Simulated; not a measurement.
A set of related cells and their work function (top / bottom face where they differ).

Cell A: a slab of TaN (rock salt, Fm-3m) cut along (100), 41 atoms, square cell of 6.25 Å (39.0 Å²), symmetry P4mm within 0.02 Å, 10.5 Å thick under 15 Å of vacuum, in-plane vectors held at the crystal's; planes from bottom to top: Ta4N4 × 5 | N; added, foreign or displaced atoms, above the top plane and below the bottom plane: N bound to 5 Ta at 2.18–2.59 Å; N bound to 1 N at 1.43 Å; partly filled levels (a metallic host or states in the gap) with PBE; spin state with PBE: no moments, k-point mesh 4×4×1.
```yaml
crystal:
  lattice:
    - [6.24692, 0.00000, 0.00000]
    - [0.00000, 6.24692, 0.00000]
    - [0.00000, 0.00000, 25.93628]
  atoms:
    - { symbol: Ta, position: [0.01607, 0.01607, 0.31176] }
    - { symbol: Ta, position: [0.01607, 0.48393, 0.31176] }
    - { symbol: N, position: [0.25000, 0.25000, 0.28527] }
    - { symbol: N, position: [0.25000, 0.75000, 0.30057] }
    - { symbol: Ta, position: [0.48393, 0.01607, 0.31176] }
    - { symbol: Ta, position: [0.48393, 0.48393, 0.31176] }
    - { symbol: N, position: [0.75000, 0.25000, 0.30057] }
    - { symbol: N, position: [0.75000, 0.75000, 0.31035] }
    - { symbol: N, position: [0.99884, 0.99884, 0.39580] }
    - { symbol: Ta, position: [0.25000, 0.25000, 0.38530] }
    - { symbol: N, position: [0.99884, 0.50116, 0.39580] }
    - { symbol: Ta, position: [0.25000, 0.75000, 0.38954] }
    - { symbol: N, position: [0.50116, 0.99884, 0.39580] }
    - { symbol: Ta, position: [0.75000, 0.25000, 0.38954] }
    - { symbol: N, position: [0.50116, 0.50116, 0.39580] }
    - { symbol: Ta, position: [0.75000, 0.75000, 0.38956] }
    - { symbol: Ta, position: [0.00814, 0.00814, 0.48271] }
    - { symbol: Ta, position: [0.00814, 0.49186, 0.48271] }
    - { symbol: N, position: [0.25000, 0.25000, 0.46697] }
    - { symbol: N, position: [0.25000, 0.75000, 0.47659] }
    - { symbol: Ta, position: [0.49186, 0.00814, 0.48271] }
    - { symbol: Ta, position: [0.49186, 0.49186, 0.48271] }
    - { symbol: N, position: [0.75000, 0.25000, 0.47659] }
    - { symbol: N, position: [0.75000, 0.75000, 0.48480] }
    - { symbol: N, position: [0.00309, 0.00309, 0.56781] }
    - { symbol: Ta, position: [0.25000, 0.25000, 0.55332] }
    - { symbol: N, position: [0.00309, 0.49691, 0.56781] }
    - { symbol: Ta, position: [0.25000, 0.75000, 0.56576] }
    - { symbol: N, position: [0.49691, 0.00309, 0.56781] }
    - { symbol: Ta, position: [0.75000, 0.25000, 0.56576] }
    - { symbol: N, position: [0.49691, 0.49691, 0.56781] }
    - { symbol: Ta, position: [0.75000, 0.75000, 0.57022] }
    - { symbol: Ta, position: [0.99078, 0.99078, 0.64769] }
    - { symbol: Ta, position: [0.99078, 0.50922, 0.64769] }
    - { symbol: N, position: [0.25000, 0.25000, 0.63668] }
    - { symbol: N, position: [0.25000, 0.75000, 0.65569] }
    - { symbol: Ta, position: [0.50922, 0.99078, 0.64769] }
    - { symbol: Ta, position: [0.50922, 0.50922, 0.64769] }
    - { symbol: N, position: [0.75000, 0.25000, 0.65569] }
    - { symbol: N, position: [0.75000, 0.75000, 0.66814] }
    - { symbol: N, position: [0.25000, 0.25000, 0.69196] }
```

Cell B: a slab of TaN (rock salt, Fm-3m) cut along (100), 21 atoms, square cell of 4.42 Å (19.5 Å²), symmetry P4mm within 0.02 Å, 10.3 Å thick under 16 Å of vacuum, in-plane vectors held at the crystal's; planes from bottom to top: Ta2N2 × 5 | N; added, foreign or displaced atoms, above the top plane: N bound to 1 N at 1.44 Å; partly filled levels (a metallic host or states in the gap) with PBE; spin state with PBE: no moments, k-point mesh 7×7×1.
```xyz
21
Lattice="4.4172 0.0000 0.0000 0.0000 4.4172 0.0000 0.0000 0.0000 25.9363" Properties=species:S:1:pos:R:3 pbc="T T T"
N      0.0000     2.2086     7.7281
Ta     0.0000     0.0000     8.1393
Ta     2.2086     2.2086     8.1393
N      2.2086     0.0000     7.7876
Ta     0.0000     2.2086    10.0356
N      0.0000     0.0000    10.2733
Ta     2.2086     0.0000    10.1370
N      2.2086     2.2086    10.2733
N      0.0000     2.2086    12.2012
Ta     0.0000     0.0000    12.5229
Ta     2.2086     2.2086    12.5229
N      2.2086     0.0000    12.4140
Ta     0.0000     2.2086    14.3728
N      0.0000     0.0000    14.7686
Ta     2.2086     0.0000    14.7856
N      2.2086     2.2086    14.7686
N      0.0000     2.2086    16.5442
Ta     0.0000     0.0000    16.8877
Ta     2.2086     2.2086    16.8877
N      2.2086     0.0000    17.1046
N      0.0000     2.2086    17.9869
```

Cell C: a slab of TaN (rock salt, Fm-3m) cut along (100), 11 atoms, square cell of 3.12 Å (9.8 Å²), symmetry P4mm within 0.02 Å, 10.5 Å thick under 15 Å of vacuum, in-plane vectors held at the crystal's; planes from bottom to top: TaN × 3 | Ta | N × 2 | Ta | N; added, foreign or displaced atoms, above the top plane: N bound to 1 N at 1.47 Å; partly filled levels (a metallic host or states in the gap) with PBE; spin state with PBE: no moments, k-point mesh 10×10×1.
```xyz
11
Lattice="3.1235 0.0000 0.0000 0.0000 3.1235 0.0000 0.0000 0.0000 25.9363" Properties=species:S:1:pos:R:3 pbc="T T T"
Ta     0.0000     0.0000     8.0786
N      1.5617     1.5617     7.6744
N      0.0000     0.0000    10.2395
Ta     1.5617     1.5617    10.0190
Ta     0.0000     0.0000    12.4849
N      1.5617     1.5617    12.2122
N      0.0000     0.0000    14.9527
Ta     1.5617     1.5617    14.4491
Ta     0.0000     0.0000    17.2046
N      1.5617     1.5617    16.6628
N      1.5617     1.5617    18.1308
```

Plane-wave PAW calculations with the program, its default PAW set, cutoff 420 eV, 500 eV for r2SCAN. The structures are at rest with PBE, within the held lattices; other levels are single points on them. Neutral cells; Fermi-Dirac smearing of at most 0.05 eV in the solids, energies taken to zero width. The lattices are those relaxed with PBE, so at other levels the solids can be strained, which adds to the spread. Larger cells are relaxed from a start prepared with the learned potential CHGNet, on a coarser mesh till forces fall under 0.03 eV/Å, which some starts already meet. No structure search was made; lower ones may exist. Spin-orbit coupling is left out. Values are for these cell sizes. A dispersion term ran beside these levels; it doesn't touch the electrons. Vacuum level less Fermi level; the slabs are metallic.

### Question
What does r2SCAN give for the work function (top / bottom face where they differ) of each cell (eV)?

### Answer
```csv
cell,r2SCAN
A,3.70 / 3.25
B,3.93 / 2.95
C,4.16 / 3.08
```

With r2SCAN the top face's value is lowest for A and highest for C.

### Question
How do the other levels compare?

### Answer
```csv
cell,PBE
A,3.74 / 3.31
B,3.94 / 3.05
C,4.12 / 3.16
```

With PBE the top face's value is lowest for A and highest for C.
